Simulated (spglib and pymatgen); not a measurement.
**YbNiO3 in Pnma**

Space group Pnma (No. 62); a = 5.3953 Å, b = 7.3956 Å, c = 5.1878 Å, α = β = γ = 90.00°

```
atom  site  symmetry       x       y       z
----  ----  --------  ------  ------  ------
Yb      4c       .m.  0.0676  0.2500  0.4808
Ni      4a        -1  0.0000  0.0000  0.0000
O       8d         1  0.2972  0.0425  0.1962
O       4c       .m.  0.0141  0.7500  0.0865
```

In the conventional cell, repeated periodically, the O atom at (0.0141, 0.7500, 0.0865) of the first cell is removed; no atom relaxes.

Task: What space group results, and how do the sites split?

Result: Monoclinic, point group m (order 2, from 8), Pearson symbol mP19. Sites in one of the equivalent settings:

Space group Pm (No. 6); a = 5.188 Å, b = 7.396 Å, c = 5.395 Å, α = β = γ = 90.00°

```tsv
atom	site	symmetry	x	y	z
Yb	1a	m	0.5192	0.0000	0.9324
Yb	1b	m	0.4808	0.5000	0.0676
Yb	1b	m	0.0192	0.5000	0.5676
Yb	1a	m	0.9808	0.0000	0.4324
Ni	2c	1	0.5000	0.2500	0.5000
Ni	2c	1	0.0000	0.2500	0.0000
O	2c	1	0.1962	0.2925	0.2972
O	2c	1	0.8038	0.2075	0.7028
O	2c	1	0.6962	0.2075	0.2028
O	2c	1	0.3038	0.2925	0.7972
O	1b	m	0.5865	0.5000	0.4859
O	1a	m	0.4135	0.0000	0.5141
O	1b	m	0.9135	0.5000	0.9859
```

Structure: Materials Project mp-19249, relaxed with DFT. Worked out with spglib and pymatgen to 0.01 Å.
